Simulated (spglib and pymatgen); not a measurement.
**LuSnF₇ in P2₁/c**

Space group P2₁/c (No. 14); a = 8.678 Å, b = 5.468 Å, c = 11.744 Å, α = γ = 90.00°, β = 117.27°

```tsv
atom	site	symmetry	x	y	z
Lu	4e	1	0.1851	0.2578	0.2655
Sn	4e	1	0.2716	0.7578	0.0432
F	4e	1	0.7071	0.4538	0.0846
F	4e	1	0.2723	0.4725	0.1463
F	4e	1	0.2544	0.9596	0.1770
F	4e	1	0.4748	0.2770	0.3588
F	4e	1	0.2755	0.4369	0.4532
F	4e	1	0.0172	0.7421	0.4446
F	4e	1	0.0302	0.5802	0.2341
```

**Question.** Expand the sites to the full conventional cell.

**Answer.** 36 atoms, in fractional coordinates:

| atom | x | y | z |
|---|---|---|---|
| Lu | 0.1851 | 0.2422 | 0.7655 |
| Lu | 0.1851 | 0.2578 | 0.2655 |
| Lu | 0.8149 | 0.7422 | 0.7345 |
| Lu | 0.8149 | 0.7578 | 0.2345 |
| Sn | 0.2716 | 0.7422 | 0.5432 |
| Sn | 0.2716 | 0.7578 | 0.0432 |
| Sn | 0.7284 | 0.2422 | 0.9568 |
| Sn | 0.7284 | 0.2578 | 0.4568 |
| F | 0.2929 | 0.5462 | 0.9154 |
| F | 0.2929 | 0.9538 | 0.4154 |
| F | 0.7071 | 0.0462 | 0.5846 |
| F | 0.7071 | 0.4538 | 0.0846 |
| F | 0.2723 | 0.0275 | 0.6463 |
| F | 0.2723 | 0.4725 | 0.1463 |
| F | 0.7277 | 0.5275 | 0.8537 |
| F | 0.7277 | 0.9725 | 0.3537 |
| F | 0.2544 | 0.5404 | 0.6770 |
| F | 0.2544 | 0.9596 | 0.1770 |
| F | 0.7456 | 0.0404 | 0.8230 |
| F | 0.7456 | 0.4596 | 0.3230 |
| F | 0.4748 | 0.2230 | 0.8588 |
| F | 0.4748 | 0.2770 | 0.3588 |
| F | 0.5252 | 0.7230 | 0.6412 |
| F | 0.5252 | 0.7770 | 0.1412 |
| F | 0.2755 | 0.0631 | 0.9532 |
| F | 0.2755 | 0.4369 | 0.4532 |
| F | 0.7245 | 0.5631 | 0.5468 |
| F | 0.7245 | 0.9369 | 0.0468 |
| F | 0.0172 | 0.7421 | 0.4446 |
| F | 0.0172 | 0.7579 | 0.9446 |
| F | 0.9828 | 0.2421 | 0.0554 |
| F | 0.9828 | 0.2579 | 0.5554 |
| F | 0.0302 | 0.5802 | 0.2341 |
| F | 0.0302 | 0.9198 | 0.7341 |
| F | 0.9698 | 0.0802 | 0.2659 |
| F | 0.9698 | 0.4198 | 0.7659 |

The structure is the DFT-relaxed one (GGA, GGA+U or r2SCAN) of Materials Project entry mp-1210917. By spglib and pymatgen, symprec 0.01 Å.
